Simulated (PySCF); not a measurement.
Gas-phase reaction: GeHF3 + GeF4 ⇌ 2 GeF3 + HF

Computed with PySCF (xtb for GFN2) and rigid-rotor harmonic-oscillator thermochemistry at 1 bar. † marks an energy on the PBE0/def2-TZVP geometry and frequencies; other levels use their own. CCSD(T) freezes the core. 6-31G* has spherical d functions here. Open shells (unrestricted): GeF3 (multiplicity 2); the rest are closed-shell singlets. GFN2 has no spin-polarisation term. B3LYP is the form with VWN-RPA correlation. Ge: all electrons, no relativistic terms. GeHF3, GeF3: computed as isolated molecules; such fragments, hydroxides, amides, oligomers or adducts are transient or little studied in the gas. CCSD(T) isn't extrapolated to the basis-set limit; its ΔH°(298 K) is 358.1 kJ in def2-SVP and 351.9 kJ in def2-TZVPP. The harmonic model lacks anharmonicity and excited electronic states, which grow with temperature; levels with a mode under 35 cm⁻¹ are left out.

| level | ΔE electronic, kJ | ΔH°(298 K), kJ | ΔS°(298 K), J/K | ΔG°(800 K), kJ |
|---|---|---|---|---|
| B3LYP/6-31G* | 340 | 338 | 177 | 196 |
| CCSD(T)/def2-TZVPP† | 353 | 352 | 176 | 211 |
| GFN2-xTB | 192 | 189 | 198 | 31 |
| PBE/def2-SVP | 316 | 314 | 176 | 174 |
| PBE/def2-TZVP† | 289 | 288 | 176 | 148 |
| LDA/def2-TZVP† | 339 | 338 | 176 | 197 |
ΔH° is lowest at GFN2-xTB and highest at CCSD(T)/def2-TZVPP†. No reference value is set beside these.
